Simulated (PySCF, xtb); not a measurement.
Ge₂H₅, SMILES [GeH2][GeH3] (connectivity only; charge and spin as stated), charge +1, multiplicity 1.

GFN2-xTB in xtb at its own geometry gives an orbital gap of 3.10 eV.

Geometry: B3LYP-D3(BJ)/def2-TZVP. The spin state was assumed, not searched. The isomer is the one that the SMILES or the coordinates give; other isomers of the formula were not compared.

Question: What does PBE0/def2-TZVPD run with PySCF give? (An estimate is asked for; the answer gives what the named calculation found.)

Answer: gap 5.13 eV (levels -14.23 and -9.10 eV).
